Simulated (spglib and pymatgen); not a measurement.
Dy$_{2}$Hf$_{2}$O$_{7}$ in Fd-3m

Space group Fd-3m, origin choice 1 (No. 227); a = b = c = 10.4180 Å, α = β = γ = 90.00°

```tsv
atom	site	symmetry	x	y	z
Dy	16d	.-3m	0.6250	0.6250	0.6250
Hf	16c	.-3m	0.1250	0.1250	0.1250
O	8b	-43m	0.5000	0.5000	0.5000
O	48f	2.mm	0.0000	0.0000	0.2129
```

Do the factor-group analysis of the Γ-point phonons.

Point group m-3m, 22 atoms in the primitive cell, 66 modes. Γ = A1g + Eg + 2T1g + 4T2g + 3A2u + 3Eu + 8T1u + 4T2u. Acoustic: T1u. IR active: 7T1u. Raman active: A1g + Eg + 4T2g. Silent: 2T1g + 3A2u + 3Eu + 4T2u. (Labels as in phonopy's character tables, standard setting.)

The structure is the DFT-relaxed one (GGA, GGA+U or r2SCAN) of Materials Project entry mp-3611. Worked out with spglib and pymatgen to 0.01 Å.
